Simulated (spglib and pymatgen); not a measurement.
Simulated powder pattern, Cu Kα, λ = 1.54184 Å (kinematic, ideal powder, no thermal factors, no anomalous dispersion; the 14 strongest lines at most, above 1 %, up to 2θ = 90°):

```
2θ (°)  I/Imax (%)
------  ----------
20.65           57
21.51          100
21.52           50
21.82           44
25.95           59
33.59           32
34.71           30
38.09           18
42.31           14
43.22           13
43.23           13
43.67           13
43.83           14
53.37           12
```

Question: To which candidate does the pattern belong?
A. Al2Os, I4/mmm (No. 139), a = b = 3.1553 Å, c = 8.3025 Å, α = β = γ = 90.00°
B. CeO2, Fm-3m (No. 225), a = b = c = 5.4675 Å, α = β = γ = 90.00°
C. SiOs, Pm-3m (No. 221), a = b = c = 2.9378 Å, α = β = γ = 90.00°
D. OsO4, C2 (No. 5), a = 9.3313 Å, b = 4.7927 Å, c = 4.9267 Å, α = γ = 90.00°, β = 119.19°

Answer: D, OsO4, C2 (No. 5), a = 9.3313 Å, b = 4.7927 Å, c = 4.9267 Å, α = γ = 90.00°, β = 119.19°

Other candidates: Al2Os, DFT-relaxed, Materials Project mp-7188; CeO2, DFT-relaxed, Materials Project mp-20194; SiOs, DFT-relaxed, Materials Project mp-10015.

Coordinates from mp-551905 of the Materials Project (computed, not measured). Analysis: spglib and pymatgen, 0.01 Å.
